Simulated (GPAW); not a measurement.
# Dielectric function and optical constants of ZrMnN2

Aim: the dielectric function of ZrMnN2, and the optical constants that follow from it.

Main program and level: GPAW 26.7.0; DFT, LDA, plane-wave PAW (GPAW data sets), scalar-relativistic, RPA, optical limit.

### 1. Starting point

Symmetry: C2/m, No. 12, monoclinic system. Conventional cell: a = 5.442 Å, b = 3.217 Å, c = 4.975 Å, α = 90.00°, β = 111.91°, γ = 90.00°. Zr has 6 N at 2.23 to 2.25 Å nearest. Mn has 6 N at 2.09 to 2.11 Å nearest. Nearest to N lie 3 Mn at 2.09 to 2.11 Å and 3 Zr at 2.23 to 2.25 Å. Farther neighbours and most contacts between anions are not listed.

### 2. Ground state

The self-consistent density comes first; it also tells whether there is a gap, which decides the occupations and the need for a Drude term.

This step: DFT, LDA, plane-wave PAW (GPAW data sets), scalar-relativistic, ground state (GPAW 26.7.0).

Contents of gs.py:

```python
from ase import Atoms
from ase.dft.bandgap import bandgap
from gpaw import GPAW, PW, FermiDirac

atoms = Atoms(['Zr', 'Mn', 'N', 'N'],
              cell=[[2.72120561, -1.60837626, 0.00000000],
                    [2.72120561, 1.60837626, 0.00000000],
                    [-1.85608601, 0.00000000, 4.61592343]],
              scaled_positions=[[0.50000000, 0.50000000, 0.00000000],
                                [0.00000000, 0.00000000, 0.50000000],
                                [0.26003200, 0.26003200, 0.27829600],
                                [0.73996800, 0.73996800, 0.72170400]],
              pbc=[True, True, True])
atoms.set_initial_magnetic_moments([0.0, 4.0, 0.0, 0.0])
atoms.calc = GPAW(mode=PW(400), xc='LDA', kpts={'size': (8, 8, 5), 'gamma': True},
                  occupations=FermiDirac(0.05), maxiter=150, txt='gs.txt')
print('energy (eV)', atoms.get_potential_energy())
print('Fermi level (eV)', atoms.calc.get_fermi_level())
print('valence electrons', atoms.calc.get_number_of_electrons())
print('gap (eV)', bandgap(atoms.calc, output=None)[0])
print('direct gap (eV)', bandgap(atoms.calc, direct=True, output=None)[0])
print('moments', atoms.get_magnetic_moments().round(3).tolist())
atoms.calc.write('gs.gpw')
```

Started as:

```sh
$ OMP_NUM_THREADS=1 python gs.py
```

Numbers of over 12 decimals in the logs are rounded to 6 here.

What it wrote:

```text
__  _  _
 | _ |_)|_||  |
 |__||  | ||/\| - 26.7.0

Versions:
  Python: 3.12.14
  ASE:    3.29.0
  Numpy:  2.5.5
  Scipy:  1.18.1
  Libxc:  7.0.0

Input parameters:
  mode=PW(ecut=400.0),
  kpts=MonkhorstPack(size=(8, 8, 5), gamma=True),
  maxiter=150,
  occupations=Occupations(name='fermi-dirac', width=0.05, fixmagmom=False),
  xc=XC(name='LDA')

Diagonalizing LCAO Hamiltonian
Converting LCAO to pw mode

                N

       Mn
            N

                Zr

Atoms  # Å, Bohr magnetons
|   | symbol |         x |         y |        z |    initial magnetic moments |
| 0 |     Zr |  2.721206 |  0.000000 | 0.000000 | ( 0.0000,  0.0000,  0.0000) |
| 1 |     Mn | -0.928043 |  0.000000 | 2.307962 | ( 0.0000,  0.0000,  4.0000) |
| 2 |      N |  0.898660 |  0.000000 | 1.284593 | ( 0.0000,  0.0000,  0.0000) |
| 3 |      N |  2.687665 | -0.000000 | 3.331330 | ( 0.0000,  0.0000,  0.0000) |

Unit cell  # Å
| periodic |         x |         y |        z |  lengths |     angles |
|      yes |  2.721206 | -1.608376 | 0.000000 | 3.160986 | 108.733627 |
|      yes |  2.721206 |  1.608376 | 0.000000 | 3.160986 | 108.733627 |
|      yes | -1.856086 |  0.000000 | 4.615923 | 4.975119 |  61.170661 |

Number of symmetries: 4
Symmetry operations  # r_c * U_cc + t_c -> r_c
|   | kind |            matrix            |
| 0 |  E   |  1, 0, 0,  0, 1, 0,  0, 0, 1 |
| 1 |  σ   |  0, 1, 0,  1, 0, 0,  0, 0, 1 |
| 2 |  C2  |  0,-1, 0, -1, 0, 0,  0, 0,-1 |
| 3 |  i   | -1, 0, 0,  0,-1, 0,  0, 0,-1 |

BZ-sampling:
  Number of BZ points: 320
  Number of IBZ points: 93

  Monkhorst-Pack size: [8, 8, 5]
  Monkhorst-Pack shift: [0.0625, 0.0625, 0.0]

K-points  # in reciprocal-cell coordinates
|     |                                coordinates |     weight |
|   0 | (  0.00000000,   0.00000000,   0.00000000) | 0.00312500 |
|   1 | (  0.00000000,   0.00000000,   0.20000000) | 0.00625000 |
|   2 | (  0.00000000,   0.00000000,   0.40000000) | 0.00625000 |
|   3 | (  0.12500000,  -0.12500000,   0.00000000) | 0.00625000 |
|   4 | (  0.12500000,  -0.12500000,   0.20000000) | 0.01250000 |
|   5 | (  0.12500000,  -0.12500000,   0.40000000) | 0.01250000 |
|   6 | (  0.12500000,   0.00000000,  -0.40000000) | 0.01250000 |
|   7 | (  0.12500000,   0.00000000,  -0.20000000) | 0.01250000 |
|   8 | (  0.12500000,   0.00000000,   0.00000000) | 0.01250000 |
|   9 | (  0.12500000,   0.00000000,   0.20000000) | 0.01250000 |
| ... |                                            |            |
|  92 | (  0.50000000,   0.50000000,   0.40000000) | 0.00625000 |

Plane wave coefficients: 754
Cutoff: 400.0 eV

Spin-components: 2 (collinear spins)
Bands:           29
Projectors:      22
Spin-degeneracy: 1
Datatype:        complex128

Parallelization:
  kpt:    1
  domain: 1
  band:   1

Density:
  Valence electrons: 37.0
  Components: 2
  Grid points: [15 15 24]
  Charge: 0.0  # |e|

Potential:
  Grid points: [15 15 24]

species:
  Zr:
    name:    Zirconium
    id:
    Z:       40.0
    valence: 12
    core:    28
    charge:  0.0  # [|e|]
    compensation charges:
      type: gauss
      rc: 0.40  # [Å]
      lmax: 2
    cutoffs:
      filter: 2.39  # [Å]
      core: 1.59  # [Å]
    projectors
    | kind |    occ | energy [eV] | rcut [Å] |
    |   4s |  2.000 |     -54.491 |    1.323 |
    |   5s |  2.000 |      -4.587 |    1.323 |
    |   4p |  6.000 |     -32.510 |    1.334 |
    |   5p |  0.000 |      -1.548 |    1.334 |
    |   4d |  2.000 |      -3.736 |    1.244 |
    |    d |        |      23.475 |    1.244 |

    Using partial waves for Zr as LCAO basis

  Mn:
    name:    Manganese
    id:
    Z:       25.0
    valence: 15
    core:    10
    charge:  0.0  # [|e|]
    compensation charges:
      type: gauss
      rc: 0.38  # [Å]
      lmax: 2
    cutoffs:
      filter: 2.14  # [Å]
      core: 0.86  # [Å]
    projectors
    | kind |    occ | energy [eV] | rcut [Å] |
    |   3s |  2.000 |     -85.387 |    1.275 |
    |   4s |  2.000 |      -5.282 |    1.275 |
    |   3p |  6.000 |     -54.493 |    1.281 |
    |   4p |  0.000 |      -1.471 |    1.281 |
    |   3d |  5.000 |      -7.009 |    1.138 |
    |    d |        |      20.203 |    1.138 |

    Using partial waves for Mn as LCAO basis

  N:
    name:    Nitrogen
    id:
    Z:       7.0
    valence: 5
    core:    2
    charge:  0.0  # [|e|]
    compensation charges:
      type: gauss
      rc: 0.18  # [Å]
      lmax: 2
    cutoffs:
      filter: 1.11  # [Å]
      core: 0.96  # [Å]
    projectors
    | kind |    occ | energy [eV] | rcut [Å] |
    |   2s |  2.000 |     -18.420 |    0.603 |
    |   2p |  3.000 |      -7.237 |    0.529 |
    |    s |        |       8.791 |    0.603 |
    |    p |        |      19.974 |    0.529 |
    |    d |        |       0.000 |    0.577 |

    Using partial waves for N as LCAO basis

Reference energy: -132183.783557  # eV

eigensolver:
  PPCG
  Converge bands: occupied
  niter=2

density mixing:
  MSR1-Mixer
  Pratt-step length: 0.05
  Maximum mixing coefficient: 0.75
  Old densities: 10
  SVD Regularization: 0.005
  Good broyden scale: 1.0
  Trust region scale: 1.0
  Backstep threshold: 4.0
  History deletion threshold: 6.0
  Fourier metric: weight=20.0, sigma=0.015

occupation numbers:
  Fermi-Dirac:
    width: 0.0500  # eV

poisson solver:
  ecut: 3200.0  # eV

xc functional:
  name: None

convergence criteria:
- Maximum [total energy] change in last 3 cyles: 0.0005 eV / valence electron
- Maximum integral of absolute [dens]ity change: 0.0001 electrons / valence electron
- Maximum integral of absolute [eigenst]ate change: 4e-08 eV^2 / valence electron
maximum number of iterations: 150

SCF iterations
|iter     |      energy | eigst |  dens |  magmom |
|iter:   1||  -39.095406 | +0.20 |       |  +4.0061|
|iter:   2||  -38.509672 | -1.69 | -0.91 |  +3.9513|
|iter:   3||  -37.559361 | -1.04 | -0.97 |  +3.3913|
|iter:   4||  -37.777227 | -1.57 | -1.24 |  +3.0436|
|iter:   5||  -37.598789 | -1.90 | -1.22 |  +2.6141|
|iter:   6||  -37.680227 | -2.40 | -1.50 |  +1.8893|
|iter:   7||  -37.746928 | -2.44 | -1.70 |  +1.2263|
|iter:   8||  -37.758199 | -3.01 | -1.84 |  +0.8283|
|iter:   9||  -37.761230c| -3.95 | -2.10 |  +1.1152|
|iter:  10||  -37.761605c| -4.15 | -2.68 |  +1.0214|
|iter:  11||  -37.761983c| -4.92 | -2.70 |  +1.0827|
|iter:  12||  -37.761983c| -6.06 | -3.54 |  +1.0786|
|iter:  13||  -37.761999c| -6.99 | -3.74 |  +1.0842|
|iter:  14||  -37.762004c| -8.10c| -4.38c|  +1.0847|

Converged in 14 steps
SCF loop duration: 108.474 s (7.748 s/step)
Energy contributions relative to reference atoms: (reference = -132183.783557)

Energy contributions:
  Kinetic:          -1.868623
  Coulomb:           1.775539
  Zero:              0.180678
  External:          0.000000
  Xc:              -37.836140
  Entropy:          -0.026914
  Spinorbit:         0.000000
  ----------------------------
  Free energy:     -37.775461
  Extrapolated:    -37.762004

dipole moment: (-5.611327, 0.000000, -16.851842)  # |e|*Ang

Total magnetic moment: (0.000000, 0.000000, 1.084716)

Local magnetic moments
|        x |        y |         z |
| 0.000000 | 0.000000 | -0.069707 |  # Zr   0
| 0.000000 | 0.000000 |  1.186434 |  # Mn   1
| 0.000000 | 0.000000 | -0.008133 |  # N    2
| 0.000000 | 0.000000 | -0.008133 |  # N    3

Fermi level: 12.209
Eigenvalues  # (at kpt = [0.000, 0.000, 0.000])
| band index |      eig [eV] | occ [0-1] |      eig [eV] | occ [0-1] |
|          0 |       -67.395 |     1.000 |       -66.130 |     1.000 |
|        ... |               |           |               |           |
|         12 |         5.945 |     1.000 |         6.118 |     1.000 |
|         13 |         9.808 |     1.000 |         9.811 |     1.000 |
|         14 |         9.816 |     1.000 |         9.924 |     1.000 |
|         15 |         9.924 |     1.000 |        10.610 |     1.000 |
|         16 |        10.010 |     1.000 |        10.708 |     1.000 |
|         17 |        10.738 |     1.000 |        10.736 |     1.000 |
|         18 |        10.855 |     1.000 |        11.757 |     1.000 |
|         19 |        11.786 |     1.000 |        12.351 |     0.054 |
|         20 |        11.822 |     1.000 |        12.381 |     0.031 |
|         21 |        14.148 |     0.000 |        14.474 |     0.000 |
|         22 |        14.323 |     0.000 |        14.537 |     0.000 |
|         23 |        14.826 |     0.000 |        14.926 |     0.000 |
|         24 |        16.518 |     0.000 |        16.665 |     0.000 |
|         25 |        16.934 |     0.000 |        16.997 |     0.000 |
|         26 |        18.575 |     0.000 |        18.737 |     0.000 |
|         27 |        18.617 |     0.000 |        18.773 |     0.000 |
|         28 |        24.309 |     0.000 |        24.343 |     0.000 |

No gap
No difference between direct/indirect transitions

--- standard output ---
energy (eV) -37.762004
Fermi level (eV) 12.208512
valence electrons 37.0
gap (eV) 0.0
direct gap (eV) 0.0
moments [-0.07, 1.186, -0.008, -0.008]
```

Run time: 1.9 min. Hardware: 1 thread of Arm Neoverse V1, shared host; peak memory 0.22 GiB.

Read-outs, printed or worked out from the files:

| Quantity | Value |
| --- | --- |
| energy | -37.76 eV |
| Fermi energy | 12.21 eV |
| electrons | 37 |
| site moments | -0.07, 1.186, -0.008, -0.008 μB |

There are states at the Fermi level within the smearing, so the occupations stay smeared and the carriers get a Drude term.

### 3. Bands for the response

The response needs many more empty bands than the density does.

This step: DFT, LDA, plane-wave PAW (GPAW data sets), scalar-relativistic, bands at fixed density (GPAW 26.7.0).

Contents of nscf.py:

```python
from ase.dft.bandgap import bandgap
from gpaw import GPAW, FermiDirac

calc = GPAW('gs.gpw').fixed_density(kpts={'size': (12, 12, 8), 'gamma': True}, nbands=47, convergence={'bands': 41},
                                    occupations=FermiDirac(0.05), txt='nscf.txt')
print('gap (eV)', bandgap(calc, output=None)[0])
print('direct gap (eV)', bandgap(calc, direct=True, output=None)[0])
print('top band over the Fermi level (eV)', min(calc.get_eigenvalues(kpt=k)[40] for k in range(len(calc.get_ibz_k_points()))) - calc.get_fermi_level())
calc.write('full.gpw', mode='all')
```

Started as:

```sh
$ OMP_NUM_THREADS=1 python nscf.py
```

What it wrote:

```text
Diagonalizing LCAO Hamiltonian
Converting LCAO to pw mode
convergence criteria:
- Maximum integral of absolute [eigenst]ate change: 4e-08 eV^2 / valence electron
maximum number of iterations: 150

SCF iterations
|iter     |      energy | eigst |  dens |  magmom |
|iter:   1||             | +2.62 |       |  +1.0847|
|iter:   2||             | +1.62 |       |  +1.0847|
|iter:   3||             | +0.64 |       |  +1.0847|
|iter:   4||             | -0.35 |       |  +1.0847|
|iter:   5||             | -1.22 |       |  +1.0847|
|iter:   6||             | -2.19 |       |  +1.0847|
|iter:   7||             | -3.06 |       |  +1.0847|
|iter:   8||             | -4.03 |       |  +1.0847|
|iter:   9||             | -4.95 |       |  +1.0847|
|iter:  10||             | -5.94 |       |  +1.0847|
|iter:  11||             | -6.84 |       |  +1.0847|
|iter:  12||             | -7.54c|       |  +1.0847|
SCF steps: 12
  __  _  _
 | _ |_)|_||  |
 |__||  | ||/\| - 26.7.0

Versions:
  Python: 3.12.14
  ASE:    3.29.0
  Numpy:  2.5.5
  Scipy:  1.18.1
  Libxc:  7.0.0

Input parameters:
  mode=PW(ecut=400.0),
  convergence={'bands': 41},
  gpts=array([15, 15, 24]),
  kpts=MonkhorstPack(size=(12, 12, 8), gamma=True),
  maxiter=150,
  nbands=47,
  occupations=Occupations(name='fermi-dirac', width=0.05, fixmagmom=False),
  parallel={},
  xc=XC(name='LDA')

--- standard output ---
gap (eV) 0.0
direct gap (eV) 0.0
top band over the Fermi level (eV) 25.235699
```

Wall time 8.8 min (1 thread); peak memory 0.62 GiB.

(Continued in part 2 of 2.)

[Machine, clock and banner lines and Python warnings are left out of the logs.]

[Logs are printed without paths, hosts, clocks, repeated set-up lines and the standing remarks that a program may print on its own settings, such as how far it seeks lower states.]

[Hosts, paths, dates, database ids (printed as entryN), source tags and the programs' standing remarks are cut or masked in the printed files.]
